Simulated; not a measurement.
## Ta2CCl2 MXene bilayer (AA) in a perpendicular field

Aim: how the Ta2CCl2 MXene bilayer (AA) screens a field along its normal, and what the field does to its bands. A positive field points along +c.

Program: an electronic-structure code. Level of theory: plane-wave DFT, PBE-D3(BJ), built-in PAW. Results are calculated unless marked as measured.

**1. Set-up**

The cell holds 10 atoms: 4 Cl, 4 Ta and 2 C. Cell: a = 3.226 Å, b = 3.226 Å, c = 61.358 Å, α = 90.0°, β = 90.0°, γ = 120.0°. Regions: layer 1: Ta2CCl2 MXene, 5 atoms (2 Cl, 2 Ta and 1 C); layer 2: Ta2CCl2 MXene, 5 atoms (2 Cl, 2 Ta and 1 C). Vacuum lies along c.

As a file:

```cif
data_structure
_symmetry_space_group_name_H-M 'P 1'
_symmetry_Int_Tables_number 1
_cell_length_a 3.2261
_cell_length_b 3.2261
_cell_length_c 61.3583
_cell_angle_alpha 90.000
_cell_angle_beta 90.000
_cell_angle_gamma 120.000
_cell_volume 553.04
loop_
_atom_site_label
_atom_site_type_symbol
_atom_site_fract_x
_atom_site_fract_y
_atom_site_fract_z
_atom_site_occupancy
Cl1 Cl 0.33333 0.66667 0.37648 1
Ta2 Ta 0.66667 0.33333 0.40486 1
C3 C 0.00000 0.00000 0.42561 1
Ta4 Ta 0.33333 0.66667 0.44635 1
Cl5 Cl 0.66667 0.33333 0.47474 1
Cl6 Cl 0.33333 0.66667 0.52526 1
Ta7 Ta 0.66667 0.33333 0.55365 1
C8 C 0.00000 0.00000 0.57439 1
Ta9 Ta 0.33333 0.66667 0.59514 1
Cl10 Cl 0.66667 0.33333 0.62352 1
```

**2. Relaxing the slab**

The starting cell is a guess, so the in-plane lattice and the atoms are relaxed first, with the slab cut off from its images along the normal.

The input, input.yaml:

```yaml
crystal:
  lattice:
    - [3.22608, 0.0, 0.0]
    - [-1.61304, 2.7938672346, 0.0]
    - [0.0, 0.0, 61.3582525155]
  atoms:
    - { symbol: Cl, position: [0.3333333333, 0.6666666667, 0.3764774754] }
    - { symbol: Ta, position: [0.6666666667, 0.3333333333, 0.4048622132] }
    - { symbol: C, position: [0.0, 0.0, 0.4256079999] }
    - { symbol: Ta, position: [0.3333333333, 0.6666666667, 0.4463537866] }
    - { symbol: Cl, position: [0.6666666667, 0.3333333333, 0.4747385244] }
    - { symbol: Cl, position: [0.3333333333, 0.6666666667, 0.5252614756] }
    - { symbol: Ta, position: [0.6666666667, 0.3333333333, 0.5536462134] }
    - { symbol: C, position: [0.0, 0.0, 0.5743920001] }
    - { symbol: Ta, position: [0.3333333333, 0.6666666667, 0.5951377868] }
    - { symbol: Cl, position: [0.6666666667, 0.3333333333, 0.6235225246] }
  periodic: [true, true, false]
kpoints:
  mp_grid: { grid: [12, 12, 1] }
hamiltonian:
  xc: pbe
  dispersion: d3bj
scf:
  occupations: { method: fermi_dirac, width: 0.05 }
  convergence: { dr2_threshold: 1.0e-09 }
relax:
  f_tol: 0.004
  max_steps: 90
  cell: {}
output:
  write_potential: true
  write_density: true
  volumetric_format: npy
```

The run is started by

```console
dft run input.yaml --threads 4 --pin off --max-ram 6144MiB --backend cpu --events-out ev --progress --plain --runs-dir out
```

Numbers of over 12 decimals in the logs are rounded to 6 here.

Output:

```text
Warning: relax.cell: scf.convergence.dr2_threshold = 1e-9 eV is looser than the 1.57993440476e-10 eV advised for a relaxation that steers and ends on the stress (1e-10 eV for each atom of the cell: 10, times the square of relax.cell.stress_2d_tol = 0.05 N/m over 25.2 Å (the atoms' height at the walk's start and 5 Å past either face), 1.987e-2 GPa, over a crystal's default 0.05). What an SCF threshold leaves in a stress goes as its square root, and in the free energy as the threshold itself, and one threshold admits the most on a small cell: [figures from the program's tests cut] Set scf.convergence.dr2_threshold to 1.57993440476e-10 eV or tighter. [rest of the remark cut]
Engine: dft, x86_64-unknown-linux-gnu
Pseudopotentials: kind: paw
Pseudopotential: Cl, paw, valence charge 7, recommended cutoff 420 eV (normal), Cl.paw
Pseudopotential: Ta, paw, valence charge 13, recommended cutoff 420 eV (normal), Ta.paw
Pseudopotential: C, paw, valence charge 4, recommended cutoff 420 eV (normal), C.paw
Functional definition: PBE
  parameter kappa = 0.804
  parameter beta = 0.066725
  exchange = pbe_x(kappa = kappa, mu = beta*pi^2/3)
  correlation = pbe_c(beta = beta)
Crystal: 10 atoms, lattice volume = 553.037 Å³
Basis set: ecut = 420 eV, 11005 PW (Γ), exchange–correlation on 48×48×864 points (8 copies of the dense FFT grid, shifted against one another)
Bands: 54, of which v1, the nominal top of the filled ones, is band 44 counted from 1 (43 counted from 0)
Symmetry: 12 space group operations
Space group: P-3m1 (ITA 164), of the structure as read, at distance tolerance 8.2e-5 Å
k-points: 19 of 144
Non-local potential: Cl, projectors of the file, l = 0: 2, l = 1: 2, l = 2: 2
Non-local potential: Ta, projectors of the file, l = 0: 3, l = 1: 2, l = 2: 2, l = 3: 1
Non-local potential: C, projectors of the file, l = 0: 2, l = 1: 2, l = 2: 1
PAW form: soft (Blöchl's): semilocal exchange-correlation on the pseudo side does not see the compensation charge
PAW one-centre angular grid: Cl, 110 points (default); XC on 64 Gauss nodes
PAW one-centre angular grid: Ta, 590 points (default); XC on 64 Gauss nodes
PAW one-centre angular grid: C, 110 points (default); XC on 64 Gauss nodes
Initial density: superposition of atomic densities (neutral atoms: chi_scale 0, normalization atom), corrected by the library's trained network
Initial wavefunctions: pseudopotential atomic-orbital guess
Functional: x = pbe(κ = 0.804, μ = 0.219515), c = pbe(β = 0.066725)
SCF iter   1: F=—  HF=-44559.703382 eV  |F-HF|=—  |Δ(HF+E_count)|=         —  Δρ=4.68e-3  dr2=1.10e0  ethr=1.77e-3  ⟨swp⟩=14.1  Hψ=7081  notcnv=0  defer=2
preconditioner: auto → LDOS  [metal: Δε(μ)=0.016 eV  Ē_g=9.074 eV  σ=0.050 eV  W_gap=0.08  n_scr=38 (ndim 8)  ℏωp=11.8 eV  f_vac=0.697  D(μ)=6.56/eV (n_scr^D=28)  β→1.0]
SCF iter   2: F=—  HF=-44559.555635 eV  |F-HF|=—  |Δ(HF+E_count)|=   1.48e-1  Δρ=2.05e-3  dr2=4.13e-2  ethr=1.24e-3  ⟨swp⟩=3.9  Hψ=1837  notcnv=0  defer=21
SCF iter   3: F=—  HF=-44559.554460 eV  |F-HF|=—  |Δ(HF+E_count)|=   1.18e-3  Δρ=7.56e-4  dr2=7.11e-3  ethr=4.69e-5  ⟨swp⟩=3.5  Hψ=2605  notcnv=0  defer=21
SCF iter   4: F=—  HF=-44559.554283 eV  |F-HF|=—  |Δ(HF+E_count)|=   1.76e-4  Δρ=3.39e-4  dr2=1.15e-3  ethr=8.08e-6  ⟨swp⟩=3.2  Hψ=2132  notcnv=0  defer=21
SCF iter   5: F=—  HF=-44559.554076 eV  |F-HF|=—  |Δ(HF+E_count)|=   2.07e-4  Δρ=8.20e-5  dr2=6.18e-5  ethr=1.31e-6  ⟨swp⟩=3.3  Hψ=2204  notcnv=0  defer=21
SCF iter   6: F=—  HF=-44559.554121 eV  |F-HF|=—  |Δ(HF+E_count)|=   4.48e-5  Δρ=2.32e-5  dr2=3.48e-6  ethr=7.03e-8  ⟨swp⟩=3.5  Hψ=2367  notcnv=0  defer=21
SCF iter   7: F=—  HF=-44559.554145 eV  |F-HF|=—  |Δ(HF+E_count)|=   2.48e-5  Δρ=5.97e-6  dr2=2.42e-7  ethr=3.95e-9  ⟨swp⟩=3.4  Hψ=2343  notcnv=0  defer=21
SCF iter   8: F=—  HF=-44559.554146 eV  |F-HF|=—  |Δ(HF+E_count)|=   6.31e-7  Δρ=1.88e-6  dr2=2.55e-8  ethr=2.75e-10  ⟨swp⟩=3.7  Hψ=2418  notcnv=0  defer=21
SCF iter   9: F=—  HF=-44559.554146 eV  |F-HF|=—  |Δ(HF+E_count)|=   6.71e-8  Δρ=6.12e-7  dr2=3.63e-9  ethr=2.90e-11  ⟨swp⟩=3.7  Hψ=2385  notcnv=0  defer=21
SCF iter  10: F=-44559.554146 eV  HF=-44559.554146 eV  |F-HF|=5.40e-9  |Δ(HF+E_count)|=   9.79e-9  Δρ=2.04e-7  dr2=2.51e-10  ethr=1.14e-12  ⟨swp⟩=13.5  Hψ=9392  notcnv=0
SCF 1 converged in 10 iterations: F = -44559.554146 eV  dr2 = 2.51e-10
  greatest PAW one-centre occupation: 0.999 electrons in one spin orbital (limit 2), on the Ta atom at site 6 (counted from 0), in its partial waves of l = 0
relax step   1: F+E_penalty+E_count = -44559.55414612 eV  Δ(F+E_penalty+E_count) = +0.000e0 eV  max|allowed force component| = 3.980e0 eV/Å  Δτ_max = 0.0000 Å  P = -7.220 N/m  Ω = 553.037 Å³  fix = [c, alpha, beta]  reactions: c -0.000 N/m  (10 SCF iters, accepted)
Crystal: 10 atoms, lattice volume = 550.532 Å³
Basis set: ecut = 420 eV, 10957 PW (Γ), exchange–correlation on 48×48×864 points (8 copies of the dense FFT grid, shifted against one another)
Initial density: handed on by an earlier stage of this run
Initial wavefunctions: those handed on with the density
iter 1 solved again at ethr=9.55e-4 eV; its pass at ethr=3.10e-3 eV (dr2=8.41e-1 eV) is discarded
SCF iter   1: F=—  HF=-44561.269976 eV  |F-HF|=—  |Δ(HF+E_count)|=         —  Δρ=1.14e-2  dr2=8.39e-1  ethr=9.55e-4  ⟨swp⟩=1.9  Hψ=8025  notcnv=0
preconditioner: auto → LDOS  [metal: Δε(μ)=0.031 eV  Ē_g=9.438 eV  σ=0.050 eV  W_gap=0.15  n_scr=38 (ndim 8)  ℏωp=11.8 eV  f_vac=0.700  D(μ)=1.96/eV (n_scr^D=14)  β→1.0]
SCF iter   2: F=—  HF=-44561.417621 eV  |F-HF|=—  |Δ(HF+E_count)|=   1.48e-1  Δρ=1.16e-2  dr2=1.30e0  ethr=9.53e-4  ⟨swp⟩=5.5  Hψ=2872  notcnv=0
SCF iter   3: F=—  HF=-44561.068373 eV  |F-HF|=—  |Δ(HF+E_count)|=   3.49e-1  Δρ=1.29e-3  dr2=4.80e-3  ethr=9.53e-4  ⟨swp⟩=4.2  Hψ=2410  notcnv=0  defer=38
SCF iter   4: F=—  HF=-44561.074642 eV  |F-HF|=—  |Δ(HF+E_count)|=   6.27e-3  Δρ=6.82e-4  dr2=3.02e-3  ethr=5.45e-6  ⟨swp⟩=4.6  Hψ=3135  notcnv=0  defer=38
SCF iter   5: F=—  HF=-44561.073596 eV  |F-HF|=—  |Δ(HF+E_count)|=   1.05e-3  Δρ=2.11e-4  dr2=1.67e-4  ethr=3.43e-6  ⟨swp⟩=3.1  Hψ=2080  notcnv=0  defer=38
SCF iter   6: F=—  HF=-44561.073656 eV  |F-HF|=—  |Δ(HF+E_count)|=   5.96e-5  Δρ=9.59e-5  dr2=9.60e-5  ethr=1.90e-7  ⟨swp⟩=3.4  Hψ=2437  notcnv=0  defer=38
SCF iter   7: F=—  HF=-44561.073643 eV  |F-HF|=—  |Δ(HF+E_count)|=   1.24e-5  Δρ=2.87e-5  dr2=4.00e-6  ethr=1.09e-7  ⟨swp⟩=3.4  Hψ=2202  notcnv=0  defer=38
SCF iter   8: F=—  HF=-44561.073669 eV  |F-HF|=—  |Δ(HF+E_count)|=   2.54e-5  Δρ=6.76e-6  dr2=2.19e-7  ethr=4.54e-9  ⟨swp⟩=3.3  Hψ=2367  notcnv=0  defer=38
[...]
relax step   4: F+E_penalty+E_count = -44561.28132556 eV  Δ(F+E_penalty+E_count) = -1.483e-2 eV  max|allowed force component| = 2.191e-1 eV/Å  Δτ_max = 0.1525 Å  P = -0.909 N/m  Ω = 573.041 Å³  energy of the carried Pulay correction = -3.394e-3 eV  fix = [c, alpha, beta]  reactions: c -0.000 N/m  (10 SCF iters, accepted)
[...]
relax step   5: F+E_penalty+E_count = -44561.28534136 eV  Δ(F+E_penalty+E_count) = -4.016e-3 eV  max|allowed force component| = 4.699e-2 eV/Å  Δτ_max = 0.0396 Å  P = +0.018 N/m  Ω = 573.464 Å³  energy of the carried Pulay correction = -3.464e-3 eV  fix = [c, alpha, beta]  reactions: c +0.000 N/m  (10 SCF iters, accepted)
[...]
relax step   6: F+E_penalty+E_count = -44561.28553762 eV  Δ(F+E_penalty+E_count) = -1.963e-4 eV  max|allowed force component| = 8.303e-3 eV/Å  Δτ_max = 0.0094 Å  P = -0.028 N/m  Ω = 573.317 Å³  energy of the carried Pulay correction = -3.440e-3 eV  fix = [c, alpha, beta]  reactions: c -0.000 N/m  (10 SCF iters, accepted)
[...]
relax step   7: F+E_penalty+E_count = -44561.28555073 eV  Δ(F+E_penalty+E_count) = -1.311e-5 eV  max|allowed force component| = 3.015e-3 eV/Å  Δτ_max = 0.0011 Å  P = -0.006 N/m  Ω = 573.267 Å³  energy of the carried Pulay correction = -3.432e-3 eV  fix = [c, alpha, beta]  reactions: c -0.000 N/m  (7 SCF iters, accepted)
[...]
relax step   8: F+E_penalty+E_count = -44561.28996129 eV  Δ(F+E_penalty+E_count) = -4.411e-3 eV  max|allowed force component| = 3.004e-3 eV/Å  Δτ_max = 0.0000 Å  P = +0.075 N/m  Ω = 573.267 Å³  fix = [c, alpha, beta]  reactions: c +0.000 N/m  stress off target by 7.47e-2 N/m on what of the cell is left free  SCF on the basis re-selected at this cell (its energy is not comparable with the rows above)  (6 SCF iters)
[...]
relax step   9: F+E_penalty+E_count = -44561.28993692 eV  Δ(F+E_penalty+E_count) = +2.438e-5 eV  max|allowed force component| = 3.251e-4 eV/Å  Δτ_max = 0.0008 Å  P = +0.002 N/m  Ω = 573.468 Å³  energy of the carried Pulay correction = -3.432e-5 eV  fix = [c, alpha, beta]  reactions: c +0.000 N/m  (6 SCF iters, accepted)
iter 1 solved again at ethr=1.69e-7 eV; its pass at ethr=3.10e-3 eV (dr2=1.48e-4 eV) is discarded
SCF iter   1: F=—  HF=-44561.289956 eV  |F-HF|=—  |Δ(HF+E_count)|=         —  Δρ=1.20e-6  dr2=4.76e-9  ethr=1.69e-7  ⟨swp⟩=7.5  Hψ=12478  notcnv=0
eigensolver tolerance schedule: the retry pair's looser diagonalisation over-reported the residual by 31157.69 of it (diagonalisation noise at an unbounded share of the residual, at the tolerance the schedule requests for it); recorded, not acted on — ethr = c·dr2/N_el stays at c = 1.0e-1
SCF iter   2: F=—  HF=-44561.289976 eV  |F-HF|=—  |Δ(HF+E_count)|=   2.06e-5  Δρ=1.26e-6  dr2=1.52e-8  ethr=5.41e-12  ⟨swp⟩=7.4  Hψ=5130  notcnv=0
SCF iter   3: F=—  HF=-44561.289976 eV  |F-HF|=—  |Δ(HF+E_count)|=  6.40e-10  Δρ=5.98e-7  dr2=1.16e-9  ethr=5.41e-12  ⟨swp⟩=3.1  Hψ=1998  notcnv=0
SCF iter   4: F=-44561.289976 eV  HF=-44561.289976 eV  |F-HF|=1.31e-10  |Δ(HF+E_count)|=  4.44e-10  Δρ=3.09e-7  dr2=5.23e-10  ethr=1.14e-12  ⟨swp⟩=19.2  Hψ=9432  notcnv=0
SCF 10 converged in 4 iterations: F = -44561.289976 eV  dr2 = 5.23e-10
relax step  10: F+E_penalty+E_count = -44561.28997612 eV  Δ(F+E_penalty+E_count) = -3.920e-5 eV  max|allowed force component| = 3.347e-4 eV/Å  Δτ_max = 0.0000 Å  P = +0.002 N/m  Ω = 573.468 Å³  fix = [c, alpha, beta]  reactions: c +0.000 N/m  stress off target by 1.83e-3 N/m on what of the cell is left free  SCF on the basis re-selected at this cell (its energy is not comparable with the rows above)  (4 SCF iters)
basis re-selected at this cell: Δ(F+E_penalty+E_count) = -3.920e-5 eV, ΔP = +0.000 N/m vs the last step (what re-selecting the basis moved, of the pressure what is left beyond the Pulay correction that the steps carried, after the strain that the cell walked since its last selection, with what the two solves' SCF thresholds leave and, on support functions, any second-order correction that the steps lacked; it is no m [...]
WARN: The output density's exchange-correlation potential varies sharply where the density is thin. Do not read a vacuum level from v_tot or v_xc, or from such a field of the output density. On a cell that repeats whose density bears no net charge and no dipole along the vacuum's axis use v_es (v_loc + v_h of the components); under efield.dipole_correction with no amplitude use v_es + v_field, which holds any externa [...]
SCF converged after 4 iterations
Free energy (F): -44561.289976 eV
Harris-Foulkes:  -44561.289976 eV  (|F-HF|=1.31e-10)
Internal energy: -44561.272345 eV  (E = F + TS)
E sigma→0 (E₀):  -44561.281160 eV
Entropy (-TS):   -0.017631 eV (-1.763 meV/atom)
Fermi energy:    -3.610170 eV
--- Per-component energies (eV) ---
  E_band       = -2150.100247
  E_kinetic    = 2300.079825
  E_local      = -743422.017858  (includes V_loc(G=0)·N_el)
  E_nonlocal   = 227.412689
  E_hartree    = 370315.183920
  E_xc         = -1403.866833
  E_vxc        = -1430.947977  (∫ρ·V_xc dr)
  E_paw        = -36423.459941  (= ΣΔE_a)
  E_vpaw       = -454.988329  (= ΣTr[D̂ρ^β])
  E_aug_tail   = 0.000933  (compensation charges beyond the density's cutoff)
  E_ewald      = 363848.786111
  E_disp       = -3.391191  (pairwise vdW)
  E_smearing   = -0.017631  (= −TS)
  E_closure    = -0.000000  (closes the sum)
  Σ components = -44561.289976   (vs F -44561.289976, Δ=0.00e0)
--- Forces (eV/Å), atoms counted from 1 ---
  atom   1  Cl     0.00000000     0.00000000     0.00033473
  atom   2  Ta    -0.00000000    -0.00000000     0.00013765
  atom   3  C      0.00000000     0.00000000    -0.00027637
  atom   4  Ta     0.00000000     0.00000000    -0.00006840
  atom   5  Cl    -0.00000000    -0.00000000     0.00008382
  atom   6  Cl     0.00000000     0.00000000    -0.00008382
  atom   7  Ta    -0.00000000    -0.00000000     0.00006840
  atom   8  C      0.00000000    -0.00000000     0.00027637
  atom   9  Ta     0.00000000     0.00000000    -0.00013765
  atom  10  Cl    -0.00000000     0.00000000    -0.00033473
  max |Σ_I F_I| component: 4.05e-17 eV/Å
--- 2D stress c σ (N/m, compression-positive) ---
        0.001831       0.000000      -0.000000
        0.000000       0.001831       0.000000
       -0.000000       0.000000       0.000000
  P = ½ c Tr σ = 0.0018 N/m
--- Band table (eV; the first three rows and the last of 19) ---
  k-point 0: bands = [... 40 lower, -5.4340, -5.4340, -5.4319, -5.4319, -4.0770, -4.0656, -2.4974, -2.4974, ... 6 higher]
  k-point 1: bands = [... 40 lower, -5.5789, -5.5734, -5.2486, -5.2436, -4.0582, -4.0288, -2.8043, -2.7677, ... 6 higher]
  k-point 2: bands = [... 40 lower, -6.0476, -6.0349, -4.7870, -4.7781, -4.0172, -3.9478, -3.0579, -2.8952, ... 6 higher]
  k-point 18: bands = [... 40 lower, -4.7160, -4.6040, -4.3299, -4.3299, -4.3215, -4.3215, -2.0131, -1.7603, ... 6 higher]
  the weakly bound empty levels are not read free of the cell's end (no_gap_told)
--- Relaxed structure (8 steps of the walk, 8 accepted, 2 SCFs on fresh bases) ---
  F+E_penalty+E_count = -44561.28997612 eV   max|allowed force component| = 3.347e-4 eV/Å   (the final SCF, on the basis selected at the relaxed cell)
  cell:  # Å, volume = 573.4677 Å³
    - [3.285131, 0.0, 0]
    - [-1.642565, 2.845007, 0]
    - [0, 0, 61.3582525155]
  atoms:
    - { symbol: Cl, position: [0.333333, 0.666667, 0.381523] }
    - { symbol: Ta, position: [0.666667, 0.333333, 0.411075] }
    - { symbol: C, position: [7.17263488079868e-18, 0, 0.428550] }
    - { symbol: Ta, position: [0.333333, 0.666667, 0.446060] }
    - { symbol: Cl, position: [0.666667, 0.333333, 0.475478] }
    - { symbol: Cl, position: [0.333333, 0.666667, 0.524522] }
    - { symbol: Ta, position: [0.666667, 0.333333, 0.553940] }
    - { symbol: C, position: [-7.172634880798681e-18, 0, 0.571450] }
    - { symbol: Ta, position: [0.333333, 0.666667, 0.588925] }
    - { symbol: Cl, position: [0.666667, 0.333333, 0.618477] }
```

Run time: 38 s. Hardware: 4 threads of AMD EPYC 9R45, shared host; peak memory 1.5 GiB.

Step by step:

| step | energy less that of the first step (eV) | largest force component (eV/Å) | volume (Å³) |
| --- | --- | --- | --- |
| 1 | 0.0000 | 3.9802 | 553.04 |
| 2 | -1.5195 | 1.1874 | 550.53 |
| 3 | -1.7123 | 0.1176 | 578.96 |
| 4 | -1.7272 | 0.2191 | 573.04 |
| 5 | -1.7312 | 0.0470 | 573.46 |
| 6 | -1.7314 | 0.0083 | 573.32 |
| 7 | -1.7314 | 0.0030 | 573.27 |
| 8* | -1.7358 | 0.0030 | 573.27 |
| 9 | -1.7358 | 0.0003 | 573.47 |
| 10* | -1.7358 | 0.0003 | 573.47 |

Relaxation steps marked * repeat the geometry before them on a plane-wave basis chosen anew for their cell, so energy and pressure can jump there.

Forces are held to the 12 operations that the run works with; a distortion that breaks them can't arise in this run.

| cell as run | before | after | change |
| --- | --- | --- | --- |
| a (Å) | 3.226 | 3.285 | +1.8 % |
| b (Å) | 3.226 | 3.285 | +1.8 % |

The atoms that moved most (Å, along periodic axes as changes of fractional coordinates times the final cell, across vacuum about the mean position):

| atom | dx | dy | dz | length |
| --- | --- | --- | --- | --- |
| Ta2 | 0.000 | 0.000 | 0.381 | 0.381 |
| Ta9 | 0.000 | 0.000 | -0.381 | 0.381 |
| Cl10 | 0.000 | 0.000 | -0.310 | 0.310 |
| Cl1 | 0.000 | 0.000 | 0.310 | 0.310 |
| C3 | 0.000 | 0.000 | 0.180 | 0.180 |
| C8 | 0.000 | 0.000 | -0.180 | 0.180 |
| Cl6 | 0.000 | 0.000 | -0.045 | 0.045 |
| Cl5 | 0.000 | 0.000 | 0.045 | 0.045 |

This step gave:

```yaml
energy_at_zero_smearing: -44561.2812 eV
```

The lattice constant a goes from 3.226 to 3.285 Å.

(Continued in part 2 of 3.)

[Logs are printed without paths, hosts, clocks, repeated set-up lines and the standing remarks that a program may print on its own settings, such as how far it seeks lower states.]

[Hosts, paths, dates, database ids (printed as entryN), source tags and the programs' standing remarks are cut or masked in the printed files.]

[Maps of the electrostatic potential energy from the program leave out the sawtooth potential of an applied field or a dipole correction, so their vacuum need not be flat; planar profiles and work functions include it.]
